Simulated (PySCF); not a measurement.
CH5AlAsFO, SMILES [Al]([F])([O]C)[AsH2]. Atoms are numbered in the order given.

```xyz
10

Al    -0.1817     0.5696    -0.3861
As     0.5497    -0.8007     1.4645
H     -0.5803    -1.7934     1.1810
H     -0.3112     0.0154     2.4319
F     -0.2700     2.2298    -0.2315
O     -0.5123    -0.1413    -1.8789
C     -0.8926     0.1801    -3.1867
H     -0.1360    -0.1803    -3.9063
H     -1.8507    -0.3077    -3.4405
H     -1.0148     1.2683    -3.3394
```

Coordinates come from a B3LYP-D3(BJ)/def2-SVP optimisation. The structure was generated by enumeration; whether it is a known compound was not checked. Other conformers were not sampled.

Computed with HF/def2-TZVP (PySCF).

Atomic charges (e):

```tsv
atom	Löwdin	IAO	Mulliken
Al1	-0.08	1.32	0.92
As2	0.20	-0.07	-0.27
H3	0.00	-0.05	0.05
H4	0.00	-0.05	0.05
F5	-0.10	-0.64	-0.46
O6	0.02	-0.76	-0.49
C7	-0.32	-0.09	-0.10
H8	0.10	0.12	0.10
H9	0.10	0.12	0.10
H10	0.10	0.10	0.10
```
